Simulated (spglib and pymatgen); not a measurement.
Space group Fm-3m (No. 225); a = 11.210 Å, b = 11.210 Å, c = 11.210 Å, α = 90.00°, β = 90.00°, γ = 90.00°

| atom | site | symmetry | x | y | z |
|---|---|---|---|---|---|
| K | 8c | -43m | 0.2500 | 0.2500 | 0.2500 |
| Lu | 24e | 4m.m | 0.0000 | 0.0000 | 0.2404 |
| F | 48i | m.m2 | 0.1654 | 0.1654 | 0.5000 |
| F | 32f | .3m | 0.1119 | 0.1119 | 0.1119 |

**Question.** List the strongest reflections for Cu Kα radiation (λ = 1.54184 Å).

**Answer.** Simulated powder pattern, Cu Kα, λ = 1.54184 Å (kinematic, ideal powder, no thermal factors, no anomalous dispersion; the 30 strongest lines at most, above 1 %, up to 2θ = 90°):

```
2θ (°)  d (Å)  I/Imax (%)             hkl
------  -----  ----------  --------------
13.68   6.472         2.4           (111)
15.81   5.605          21           (200)
22.43   3.963          22           (220)
27.56   3.236         100           (222)
31.93   2.802          43           (400)
35.82   2.507         4.4           (420)
39.38   2.288         5.3           (422)
41.87   2.157         5.6     (333)+(511)
45.79   1.982          48           (440)
48.02   1.895         3.3           (531)
48.74   1.868         9.3     (442)+(600)
51.56   1.772         3.4           (620)
54.28   1.690          56           (622)
56.91   1.618          13           (444)
58.83   1.570         3.1     (551)+(711)
59.46   1.555         3.9           (640)
61.95   1.498         5.3           (642)
63.77   1.459         1.6     (731)+(553)
66.76   1.401         8.0           (800)
68.52   1.370         1.4           (733)
69.10   1.359         1.7     (820)+(644)
71.40   1.321         1.4     (822)+(660)
73.67   1.286          20           (662)
75.92   1.253          14           (840)
77.59   1.230         1.7     (911)+(753)
78.14   1.223         2.0           (842)
84.73   1.144          17           (844)
86.36   1.127         1.2     (771)+(933)
86.90   1.121         1.1  (860)+(10 0 0)
89.07   1.099         3.3  (862)+(10 2 0)
```

The structure is the DFT-relaxed one (GGA, GGA+U or r2SCAN) of Materials Project entry mp-1211423. (spglib and pymatgen; tolerance 0.01 Å.)
